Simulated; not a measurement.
This concerns the formation energy of Sr2CrO4 (I4/mmm) from the elements. Reaction: Cr (bcc) + 2 Sr (fcc) + 2 O2 (gas) → Sr2CrO4 (I4/mmm). Negative: the products are lower in energy. The value is per atom of the solid.

Sr2CrO4 (I4/mmm), 7 atoms in the cell; this is a cell whose start was taken from, or built on, an entry of a structure database, and that this text hasn't matched to a measured one; metallic (partly filled levels) with PBE; spin state with PBE: net moment 2.0 μB a cell, k-point mesh 10×10×10 on the run's own vectors.
```
CrSr2O4
1.0
    0.00000    -3.80414     0.00000
    3.80414     0.00000     0.00000
   -1.90207     1.90207     6.35352
Sr Cr O
2 1 4
Direct
  0.35432   0.35432   0.70865
  0.64568   0.64568   0.29135
  0.00000   0.00000   0.00000
  0.15682   0.15682   0.31364
  0.84318   0.84318   0.68636
  0.00000   0.50000   0.00000
  0.50000   0.00000   0.00000
```

Cr (bcc, Im-3m), 2 atoms in the cell; spin state with PBE: moments up on 1 and down on 1 atoms, net moment 0.0 μB a cell, k-point mesh 20×20×20 on the run's own vectors. Conventional cell: a = b = c = 2.8640 Å, α = β = γ = 90.00°.

Sr (fcc, Fm-3m), 1 atom in the cell, k-point mesh 18×18×18 on the run's own vectors. Conventional cell: a = b = c = 6.039 Å, α = β = γ = 90.00°.

An isolated O2 molecule (triplet) in a box of 11 × 11 × 13 Å.

Plane-wave PAW calculations with the program, its default PAW set, cutoff 420 eV, 500 eV for r2SCAN. The structures are at rest with PBE; other levels are single points on them. HSE06 runs on coarser k-point meshes, mended by the PBE difference between the two meshes. Some cells are metallic or hold partly filled levels, where a hybrid on a coarse mesh is less sure. Neutral cells; Fermi-Dirac smearing of at most 0.10 eV in the solids, energies taken to zero width. The lattices are those relaxed with PBE, so at other levels the solids can be strained, which adds to the spread. A dispersion term (D3(BJ), or D4 for r2SCAN) was computed beside these levels and is taken off wherever the name lacks it. The PAW files were made for PBE and serve at the other functionals too. Space groups of crystals are read within 0.01 Å. No zero-point or thermal terms. The structures are the rest points that the relaxations reached, not proven lowest. No Hubbard U is applied. Spin states are those reached from the starting moments, not proven ground states. Where moments are parallel, another order may lie lower.

### Question
What is the computed value (r2SCAN)?

### Answer
-2.81 eV/atom, for Cr (bcc) + 2 Sr (fcc) + 2 O2 (gas) → Sr2CrO4 (I4/mmm).

### Question
List the value at the remaining levels and say how far they part.

### Answer
```json
[
 {"Method": "HSE06", "value (eV/atom)": "-2.57", "less r2SCAN": "0.24"}
]
```

The levels shown span 0.24 eV/atom, from r2SCAN (-2.81) to HSE06 (-2.57).
